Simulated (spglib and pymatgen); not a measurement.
## RbGaBr$_{4}$ in Pnma

```cif
data_Br16Ga4Rb4
_chemical_formula_sum 'Rb4 Ga4 Br16'
_space_group_name_H-M_alt 'Pnma'
_space_group_IT_number 62
_space_group_name_Hall '-P 2ac 2n'
_cell_length_a 11.83031
_cell_length_b 7.56319
_cell_length_c 9.93115
_cell_angle_alpha 90.000
_cell_angle_beta 90.000
_cell_angle_gamma 90.000
loop_
_space_group_symop_operation_xyz
  'x, y, z'
  '-x, -y, -z'
  '-x+1/2, -y, z+1/2'
  'x+1/2, y, -z+1/2'
  'x+1/2, -y+1/2, -z+1/2'
  '-x+1/2, y+1/2, z+1/2'
  '-x, y+1/2, -z'
  'x, -y+1/2, z'
loop_
_atom_site_label
_atom_site_type_symbol
_atom_site_symmetry_multiplicity
_atom_site_Wyckoff_symbol
_atom_site_fract_x
_atom_site_fract_y
_atom_site_fract_z
_atom_site_occupancy
Rb1 Rb 4 c 0.18015 0.25000 0.66531 1
Ga1 Ga 4 c 0.06305 0.25000 0.18969 1
Br1 Br 4 c 0.38307 0.25000 0.40413 1
Br2 Br 4 c 0.20894 0.25000 0.03257 1
Br3 Br 8 d 0.08265 0.99998 0.32834 1
```

Task: How many optical modes are there at Γ, of which symmetry, and which show in IR and Raman spectra?

Result: Point group mmm, 24 atoms in the primitive cell, 72 modes. Γ = 11Ag + 7B1g + 11B2g + 7B3g + 7Au + 11B1u + 7B2u + 11B3u. Acoustic: B1u + B2u + B3u. IR active: 10B1u + 6B2u + 10B3u. Raman active: 11Ag + 7B1g + 11B2g + 7B3g. Silent: 7Au. (Labels as in phonopy's character tables, standard setting.)

Structure: Materials Project mp-1209533, relaxed with DFT. Analysis: spglib and pymatgen, 0.01 Å.
